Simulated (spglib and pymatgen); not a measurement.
A powder of Cs$_{3}$CoBr$_{5}$ is tetragonal.

Simulated powder pattern, Co Kα, λ = 1.79026 Å (kinematic, ideal powder, no thermal factors, no anomalous dispersion; the 18 strongest lines at most, above 1 %, up to 2θ = 90°):

```tsv
2θ (°)	I/Imax (%)
25.32	18
27.41	8.4
30.23	16
31.38	7.5
31.58	100
33.90	47
34.94	8.2
41.26	12
48.69	12
49.61	11
54.73	11
56.78	8.9
61.61	11
62.86	7.5
63.64	19
63.80	8.0
67.16	7.5
69.72	8.9
```

Assign Miller indices and find the cell.

Centring I, a = b = 9.711 Å, c = 15.111 Å, α = β = γ = 90.00°. Lines: 25.32° (202), 27.41° (004), 30.23° (220), 31.38° (114), 31.58° (213), 33.90° (310), 34.94° (204), 41.26° (224), 48.69° (420), 49.61° (413), 54.73° (316), 56.78° (424), 61.61° (406), 62.86° (440), 63.64° (523), 63.80° (336), 67.16° (600), 69.72° (219). The structure behind the pattern has space group I4/mcm (No. 140); the lines alone need not fix it.

Coordinates from mp-29287 of the Materials Project (computed, not measured). Analysis: spglib and pymatgen, 0.01 Å.
